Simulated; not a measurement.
Band structure of BaPdO₃ (P1, 5 atoms in the cell).

```
CELL_PARAMETERS angstrom
      4.12827     0.00000     0.00000
      0.00000     4.12827     0.00000
      0.00000     0.00000     4.12827
ATOMIC_POSITIONS crystal
  Ba 0.00895 0.00458 0.00261
  Pd 0.49565 0.49561 0.50016
  O  0.99885 0.49658 0.48956
  O  0.49857 0.00554 0.50410
  O  0.49798 0.49769 0.00358
```

Method of the run: PBEsol, PAW files made with PBE (plane waves).

Settings: kpoints.mp_grid.grid = 5 5 5; hamiltonian.xc = pbesol; hamiltonian.pseudopotentials = {kind: paw} (the program's default PAW files); scf.occupations.method = gaussian; scf.occupations.width = 0.1 eV; kpoints.band_path.npoints = 8.

The starting cell comes from a database of computed structures (which also holds hypothetical and non-ambient phases and stackings), without a prior relaxation at this level. Its atoms were displaced at random from the sites of space group no. 221. Spin polarisation is off.

Levels in eV from the Fermi level, bands 21 to 27:
```json
[
 {"point": "Γ", "21": "-1.32", "22": "-1.27", "23": "-0.69", "24": "-0.69", "25": "-0.66", "26": "4.82", "27": "4.83"},
 {"point": "X", "21": "-1.25", "22": "-1.22", "23": "0.09", "24": "0.10", "25": "1.50", "26": "6.55", "27": "6.93"},
 {"point": "M", "21": "-0.16", "22": "-0.15", "23": "-0.14", "24": "-0.08", "25": "3.85", "26": "7.11", "27": "7.57"},
 {"point": "R", "21": "0.40", "22": "0.40", "23": "0.40", "24": "3.85", "25": "3.86", "26": "6.10", "27": "6.10"}
]
```

Bands cross the Fermi level along this path, so the cell is metallic at this level.

Keys are those of the program.
